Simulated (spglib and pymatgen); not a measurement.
Total pair distribution g(r) of the ideal crystal, all pairs weighted alike, broadened by a Gaussian of σ = 0.08 Å:

(r (Å), g(r)): (2.6, 0.00); (2.7, 0.08); (2.8, 0.89); (2.9, 2.18); (3.0, 1.46); (3.1, 1.92); (3.2, 4.25); (3.3, 6.98); (3.4, 3.42); (3.5, 0.36); (3.6, 0.01); (3.7, 0.00); (3.8, 0.00); (3.9, 0.00); (4.0, 0.00); (4.1, 0.13); (4.2, 1.10); (4.3, 1.97); (4.4, 0.74); (4.5, 0.06); (4.6, 0.00); (4.7, 0.00); (4.8, 0.02); (4.9, 0.46); (5.0, 1.91); (5.1, 1.64); (5.2, 0.30); (5.3, 0.03); (5.4, 0.42); (5.5, 1.97); (5.6, 1.96); (5.7, 0.61); (5.8, 1.18); (5.9, 3.54); (6.0, 4.37)

Problem. To which candidate does the pair distribution belong?
A) Sc3In, P6₃/mmc (No. 194), a = b = 6.4066 Å, c = 5.2252 Å, α = β = 90.00°, γ = 120.00°
B) ScAl3, Pm-3m (No. 221), a = b = c = 4.0878 Å, α = β = γ = 90.00°
C) ScIn3, Pm-3m (No. 221), a = b = c = 4.4957 Å, α = β = γ = 90.00°
D) Sc2In, P6₃/mmc (No. 194), a = b = 5.0430 Å, c = 6.3023 Å, α = β = 90.00°, γ = 120.00°

Solution. D, Sc2In, P6₃/mmc (No. 194), a = b = 5.0430 Å, c = 6.3023 Å, α = β = 90.00°, γ = 120.00°

Other candidates: Sc3In, DFT-relaxed, Materials Project mp-19713; ScIn3, DFT-relaxed, Materials Project mp-20539; ScAl3, DFT-relaxed, Materials Project mp-2121.

Structure: Materials Project mp-31348, relaxed with DFT. By spglib and pymatgen, symprec 0.01 Å.
